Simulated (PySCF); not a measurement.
C5H6O2, SMILES C=CO[C@@H]1C=CO1.

The structure is a stationary point at ωB97X-D3(BJ)/def2-SVP. The structure was generated by enumeration; whether it is a known compound was not checked. Other conformers were not sampled.

All values below come from SMD-ωB97X/def2-SVP (PySCF).

Solvation free energies are E(SMD) − E(gas) at the gas-phase geometry, for 1 M in both phases. In vacuum the dipole moment is 1.11 D.

```
solvent   ΔG(solv) (kcal/mol)  its non-electrostatic (CDS) part  dipole (D)
--------  -------------------  --------------------------------  ----------
water                    -2.7                               4.9        1.54
benzene                  -3.9                              -1.6        1.22
methanol                 -4.3                               3.0        1.53
```
